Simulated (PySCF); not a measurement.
Gas-phase reaction: 3 GeCl2 + 3 GeH2Cl2 → Ge2H6 + 4 GeCl3

Method: PySCF energies plus ideal-gas RRHO corrections (1 bar). † marks an energy on the PBE0/def2-TZVP geometry and frequencies; other levels use their own. MP2 freezes the core. 6-31G* has spherical d functions here. Open shells (unrestricted): GeCl3 (multiplicity 2); the rest are closed-shell singlets. B3LYP is the form with VWN-RPA correlation. Ge: all electrons, no relativistic terms. GeCl3: computed as isolated molecules; such fragments, hydroxides, amides, oligomers or adducts are transient or little studied in the gas. MP2 isn't extrapolated to the basis-set limit; its ΔH°(298 K) is 264.4 kJ in def2-SVP and 282.4 kJ in def2-TZVPP. The harmonic model lacks anharmonicity and excited electronic states, which grow with temperature; levels with a mode under 35 cm⁻¹ are left out. Internal rotation in Ge2H6 is treated as a harmonic vibration of one conformer, which makes the entropy rough.

ΔH° and ΔS° at 298 K: B3LYP/6-31G* 318 kJ, -139 J/K; BLYP/def2-TZVP† 326 kJ, -145 J/K; HF/def2-TZVP† 235 kJ, -145 J/K; M06-2X/def2-TZVP† 266 kJ, -145 J/K; MP2/def2-SVP† 264 kJ, -145 J/K.

### Question
With the heat capacities included, give log10 K (1 bar) at 500, 600, 1000, 1200, 2500 K from B3LYP/6-31G*, BLYP/def2-TZVP†, HF/def2-TZVP†, M06-2X/def2-TZVP†, MP2/def2-SVP†.

### Answer
```
T (K)  B3LYP/6-31G*  BLYP/def2-TZVP†  HF/def2-TZVP†  M06-2X/def2-TZVP†  MP2/def2-SVP†
-----  ------------  ---------------  -------------  -----------------  -------------
500           -40.3            -41.5          -32.0              -35.2          -35.0
600           -34.7            -35.7          -27.8              -30.5          -30.3
1000          -23.3            -24.0          -19.3              -20.9          -20.8
1200          -20.3            -21.1          -17.1              -18.4          -18.4
2500          -12.6            -13.1          -11.2              -11.8          -11.8
```
